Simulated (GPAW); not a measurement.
# Energy mapping worked by hand: 1 ML Fe on Cu(001), 2 substrate layers

Aim: get Heisenberg couplings of 1 ML Fe on Cu(001), 2 substrate layers from the energies of collinear orders, with pencil and paper, and test them on an order left out of the fit.

Method: LDA; plane waves with GPAW's PAW setups, scalar-relativistic, in GPAW 26.7.0.

## Step 1: The structure

The cell holds 3 atoms: 2 Cu and 1 Fe. Its edges and angles: a = 2.556 Å, b = 2.556 Å, c = 17.589 Å, α = 90.0°, β = 90.0°, γ = 90.0°. pseudomorphic film on the substrate's lattice, hard-sphere layer spacings, unrelaxed, 14 A of vacuum. Vacuum lies along c.

## Step 2: The parallel order

All energies count from this run.

Contents of order1.py:

```python
import json
import numpy as np
from ase import Atoms
from ase.parallel import paropen, parprint
from gpaw import GPAW

atoms = Atoms(['Cu', 'Cu', 'Fe'],
    cell=[[2.556191, 0.0, 0.0],
         [0.0, 2.556191, 0.0],
         [0.0, 0.0, 17.589317]],
    scaled_positions=[[0.0, 0.0, 0.397969],
         [0.5, 0.5, 0.50073],
         [0.0, 0.0, 0.602031]],
    pbc=True,
    magmoms=[0.0, 0.0, 2.8])
atoms.calc = GPAW(mode={'name': 'pw', 'ecut': 550},
    xc='LDA',
    kpts={'size': (10, 10, 1), 'gamma': True},
    occupations={'name': 'fermi-dirac', 'width': 0.05},
    convergence={'density': 1e-05, 'energy': 1e-05},
    maxiter=200,
    symmetry={'tolerance': 1e-4},
    txt='order1.txt')
e = atoms.get_potential_energy(force_consistent=True)
res = {'free_energy': e, 'energy_sigma0': atoms.get_potential_energy(), 'fermi_energy': atoms.calc.get_fermi_level()}
res['moments'] = atoms.get_magnetic_moments().tolist()
res['total'] = atoms.get_magnetic_moment()
parprint('site moments (muB):', np.round(res['moments'], 3))
parprint(f"total moment: {res['total']:.3f} muB")
parprint(f'free energy: {e:.6f} eV')
atoms.calc.write('order1.gpw')
n = atoms.calc.get_pseudo_density()
up, down = (atoms.calc.get_pseudo_density(spin=i) for i in (0, 1))
np.savez('grids.npz', density=n, spin=up - down)
with paropen('results.json', 'w') as f:
    json.dump(res, f)
```

On the command line:

```console
$ OMP_NUM_THREADS=1 mpirun -n 2 gpaw python order1.py > order1.log
```

What it wrote:

```text
site moments (muB): [-0.013  0.067  2.716]
total moment: 2.875 muB
free energy: -16.964568 eV

--- order1.txt ---
Input parameters:
  mode=PW(ecut=550),
  convergence={'density': 1e-05, 'energy': 1e-05},
  kpts=MonkhorstPack(size=(10, 10, 1), gamma=True),
  maxiter=200,
  occupations=Occupations(name='fermi-dirac', width=0.05),
  symmetry=Symmetry(tolerance=0.0001),
  xc=XC(name='LDA')

Diagonalizing LCAO Hamiltonian
[...]
|         11 |        -2.520 |     1.000 |        -2.216 |     1.000 |
|         12 |        -2.520 |     1.000 |        -2.014 |     1.000 |
[...]
|         20 |         4.445 |     0.000 |         4.483 |     0.000 |
|         21 |         5.229 |     0.000 |         5.327 |     0.000 |
|         22 |         7.116 |     0.000 |         7.499 |     0.000 |
|         23 |         7.446 |     0.000 |         8.573 |     0.000 |

No gap
No difference between direct/indirect transitions

[key lines of the parts left out:]
Free energy:     -16.964568
Converged in 21 steps
dipole moment: (-11.810401, -11.810401, -0.000894)  # |e|*Ang
Fermi level: -0.804
```

It took 39 s on 2 MPI ranks of Arm Neoverse V2, shared host; peak memory 0.46 GiB.

Spin moment in the augmentation sphere by atom:

```
atom  spin moment in the augmentation sphere (μB)
 Cu1                                        -0.01
 Cu2                                         0.07
 Fe3                                         2.72
```

Numbers from this step:

```yaml
magnetization: 2.875 μB
final_state: ferromagnetic
```

After 21 cycles the largest moment stands at 2.72 μB.

## Step 3: The orders used for the fit

The other orders were run with the same settings, on meshes that hold the same points. Free energies (smearing 0.05 eV, its entropy term included) are divided by the number of Fe atoms; q is in fractions of the reciprocal vectors of the first run's cell.

```
            order  atoms     mesh  free energy (eV)  eV per Fe  largest moment (μB)
              F +      3  10×10×1          -16.9646   -16.9646                 2.72
AF q=(0,1/2,0) +-      6   10×5×1          -33.5472   -16.7736                 2.55
```

## Step 4: Counting neighbours

With E = −Σ J e_i·e_j over ordered pairs of unit vectors, turning a neighbour from parallel to opposed costs 2J a Fe atom. So an order lies 2 Σ n J over the parallel one, n being the opposed neighbours in each shell.

```
shell  distance (Å)  neighbours  opposed in AF q=(0,1/2,0) +-  opposed in AF q=(1/2,1/2,0) +-
   J1          2.56           4                             2                               4
   J2          3.61           4                             4                               0
```

Only J1 is kept.

## Step 5: Solving

```
2 × 2 × J1 = +190.95 meV    (AF q=(0,1/2,0) +-)
J1 = +47.74 meV
```

## Step 6: The test

The couplings now give the orders that were left out:

```
2 × 4 × (+47.74) = +381.92 meV    (AF q=(1/2,1/2,0) +-)
```

The runs themselves:

```
              order  atoms    mesh  free energy (eV)  eV per Fe  largest moment (μB)  over the parallel order (meV)  foretold (meV)
AF q=(1/2,1/2,0) +-      6  5×10×1          -33.2420   -16.6210                 2.48                        +343.57         +381.92
```

## Step 7: One more shell

The miss asks for the next shell, which takes one more order into the fit and leaves none for a test.

```
2 × 2 × J1 + 2 × 4 × J2 = +190.95 meV    (AF q=(0,1/2,0) +-)
2 × 4 × J1 = +343.57 meV    (AF q=(1/2,1/2,0) +-)
J1 = +42.95 meV
J2 = +2.40 meV
```

## Step 8: What came out

```json
{"J1 (Fe–Fe at 2.56 Å)": "47.7 meV", "largest miss on the orders left out": "38 meV", "J1 with 2 shells": "43.0 meV", "J2 with 2 shells": "2.4 meV"}
```

**Reading.** The model misses the order left out by 38 meV, 11 % of the span of the orders, so it holds only roughly. With the next shell added the couplings are J1 = +42.95 and J2 = +2.40 meV, untested. The first dropped shell that the test feels is J2 at 3.61 Å. The site moments spread by 8.7 % over the orders, so moments are not rigid and part of the miss lies outside a spin model. In a metal couplings reach far, and the mesh was not tested. The couplings are effective ones: further shells with opposed neighbours are folded into them or show in the miss. No mean-field temperature is given: it needs a model that holds, an unfrustrated order and couplings in all three dimensions.

[Logs and program files are shortened in this print: banners, set-up blocks, solver, clock and traceback lines can be left out without a mark of their own.]

[Logs are printed without paths, hosts, clocks, repeated set-up lines and the standing remarks that a program may print on its own settings, such as how far it seeks lower states.]

[Hosts, paths, dates, database ids (printed as entryN), source tags and the programs' standing remarks are cut or masked in the printed files.]

[Where a cell is said to come from a database of computed structures, the database is the Materials Project.]
